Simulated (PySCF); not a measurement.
Gas-phase reaction: 3 GeHCl + H2O2 ⇌ GeHCl3 + 2 GeH2 + O2

Computed with PySCF and rigid-rotor harmonic-oscillator thermochemistry at 1 bar. † marks an energy on the PBE0/def2-TZVP geometry and frequencies; other levels use their own. 6-31G* has spherical d functions here. Open shells (unrestricted): O2 (multiplicity 3); the rest are closed-shell singlets. B3LYP is the form with VWN-RPA correlation. Ge: all electrons, no relativistic terms. GeHCl, GeH2: computed as isolated molecules; such fragments, hydroxides, amides, oligomers or adducts are transient or little studied in the gas.

B3LYP/6-31G* gives ΔH°(298 K) = 102 kJ.

Question: What do HF/def2-TZVP†, M06-2X/def2-TZVP†, PBE/def2-TZVP† give?

Answer: HF/def2-TZVP†: 6 kJ; M06-2X/def2-TZVP†: 102 kJ; PBE/def2-TZVP†: 118 kJ. For scale, ΔH°(298 K) is 102 kJ at this level, 109 kJ at ωB97M-V/def2-TZVP†, and runs from -3 to 522 kJ over the 20 levels computed († marks an energy on the PBE0/def2-TZVP geometry).
